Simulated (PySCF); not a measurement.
Gas-phase reaction: H3SiSiCl3 + SiH3 → 3 SiH2Cl

Energies from PySCF, thermal terms from the rigid-rotor harmonic-oscillator model, ideal gas at 1 bar. † marks an energy on the PBE0/def2-TZVP geometry and frequencies; other levels use their own. 6-31G* has spherical d functions here. Open shells (unrestricted): SiH3 (multiplicity 2), SiH2Cl (multiplicity 2); the rest are closed-shell singlets. B3LYP is the form with VWN-RPA correlation. H3SiSiCl3, SiH2Cl: computed as isolated molecules; such fragments, hydroxides, amides, oligomers or adducts are transient or little studied in the gas.

B3LYP/def2-TZVP† gives ΔH°(298 K) = 297 kJ.

Q: What do PBE/def2-TZVP†, HF/6-31G*, PBE0/def2-QZVP† give?

A: PBE/def2-TZVP†: 309 kJ; HF/6-31G*: 236 kJ; PBE0/def2-QZVP†: 311 kJ. For scale, ΔH°(298 K) is 297 kJ at this level, 342 kJ at ωB97M-V/def2-TZVP†, and runs from 233 to 360 kJ over the 19 levels computed.
